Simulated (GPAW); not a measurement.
Input and output of a self-consistent single point for Li₂Se (P1, 3 atoms in the cell) (GPAW).

Method: PBE, GPAW PAW datasets PBE (gpaw-data 1.0.1) (plane waves; GPAW).

The change in words: lattice scaled by 0.98. Reference geometry:
```yaml
crystal:
  lattice:
    - [0.00000, 3.00000, 3.00000]
    - [3.00000, 0.00000, 3.00000]
    - [3.00000, 3.00000, 0.00000]
  atoms:
    - { symbol: Li, position: [0.25489, 0.25246, 0.24099] }
    - { symbol: Li, position: [0.74785, 0.73969, 0.75816] }
    - { symbol: Se, position: [0.99726, 0.00785, 0.00085] }
```

Reference input (self-consistent single point, DFT PBE, plane waves, GPAW PAW datasets PBE (gpaw-data 1.0.1)): mode = pw; ecut = 550 eV; xc = PBE; kpts = 5 5 5; mesh shift (steps) = 0 0 0; occupations.name = fermi-dirac; occupations.width = 0.02 eV; nbands = -6; convergence.density = 1e-05 e/electron; convergence.bands = -4; symmetry.symmorphic = false; symmetry.tolerance = 0.0005. This run's input differs from it in these lines:

```diff
@@ -5,8 +5,8 @@
 atoms = Atoms(['Li', 'Li', 'Se'],
-              cell=[[0.000000, 3.000000, 3.000000],
-                    [3.000000, 0.000000, 3.000000],
-                    [3.000000, 3.000000, 0.000000]],
-              positions=[[1.480344, 1.487646, 1.522062],
-                         [4.493559, 4.518042, 4.462611],
-                         [0.026097, -0.005688, 0.015327]],
+              cell=[[0.000000, 2.940000, 2.940000],
+                    [2.940000, 0.000000, 2.940000],
+                    [2.940000, 2.940000, 0.000000]],
+              positions=[[1.450737, 1.457893, 1.491621],
+                         [4.403688, 4.427681, 4.373359],
+                         [0.025575, -0.005574, 0.015020]],
               pbc=True)
```

The program printed (abridged):

```
     iter     time        total  log10-change:
                         energy   eigst   dens
iter:   1 --:--:--   -11.103685   +0.27
iter:   2 --:--:--   -11.093488   -1.46  -1.00
iter:   3 --:--:--   -11.038553   -2.13  -1.02
iter:   4 --:--:--   -11.041221   -3.06  -1.52
iter:   5 --:--:--   -11.041078c  -2.90  -1.64
iter:   6 --:--:--   -11.040870c  -4.40  -2.59
iter:   7 --:--:--   -11.040938c  -4.75  -2.68
iter:   8 --:--:--   -11.040898c  -4.89  -2.63
iter:   9 --:--:--   -11.040897c  -6.55  -3.42
iter:  10 --:--:--   -11.040902c  -6.55  -3.47
iter:  11 --:--:--   -11.040903c  -7.50c -3.35
iter:  12 --:--:--   -11.040897c  -6.17  -3.34
iter:  13 --:--:--   -11.040897c  -7.56c -3.65
iter:  14 --:--:--   -11.040897c  -6.77  -3.67
iter:  15 --:--:--   -11.040897c  -7.69c -4.13
iter:  16 --:--:--   -11.040897c  -8.45c -4.26
iter:  17 --:--:--   -11.040897c  -9.32c -4.32
iter:  18 --:--:--   -11.040897c  -8.82c -4.34
iter:  19 --:--:--   -11.040897c -10.03c -4.43
iter:  20 --:--:--   -11.040897c  -9.87c -4.45
iter:  21 --:--:--   -11.040897c  -9.00c -4.51
iter:  22 --:--:--   -11.040897c  -9.97c -4.83
iter:  23 --:--:--   -11.040897c -10.85c -4.88
iter:  24 --:--:--   -11.040897c  -9.56c -4.90
iter:  25 --:--:--   -11.040897c -10.90c -5.63c
Converged after 25 iterations.

Dipole moment: (-0.954384, 0.208732, -0.558839) |e|*Ang

Energy contributions relative to reference atoms: (reference = -66509.107771)

Kinetic:        +18.155877
Potential:      -17.058714
External:        +0.000000
XC:             -12.099298
Entropy (-ST):   -0.000000
Local:           -0.038761
SIC:             +0.000000
--------------------------
Free energy:    -11.040897
Extrapolated:   -11.040897

Showing only first 2 kpts
 Kpt  Band  Eigenvalues  Occupancy
  0     2      2.10618    2.00000
  0     3      2.17338    2.00000
  0     4      5.76722    0.00000
  0     5      7.76223    0.00000

  1     2      1.84030    2.00000
  1     3      1.88778    2.00000
  1     4      6.69067    0.00000
  1     5      8.19562    0.00000

Fermi level: 3.41134

Gap: 3.135 eV
Transition (v -> c):
   [... lines left out ...]
Direct gap: 3.594 eV
Transition at: (s=0, k=0, n=3, [0.00, 0.00, 0.00])
Energy (eV): -11.040897

Forces in eV/Ang:
  0 Li    0.10414    0.03329   -0.05433
  1 Li    0.06782   -0.08355    0.15793
  2 Se   -0.17197    0.05026   -0.10361

Stress tensor:
    -0.018565     0.002342    -0.001385
     0.002342    -0.018770    -0.000381
    -0.001385    -0.000381    -0.018807
Stress (GPa, Voigt): [-2.9744 -3.0072 -3.0133 -0.0611 -0.2218  0.3753]
```

The run converged in 25 iterations. GPAW prints stress with tension positive. Against the reference run the free energy goes up by 11.3 meV/atom, the pressure goes from 0.52 to 3.00 GPa, the largest force goes from 0.170 to 0.207 eV/Å and the gap on the mesh goes from 3.174 to 3.135 eV.

The starting cell has typed, rounded lattice constants, without a prior relaxation at this level. Its atoms were displaced at random from the sites of space group no. 225. For this run, on top of that: lattice scaled by 0.98.

Cost on one core of a shared machine: roughly 40 s.
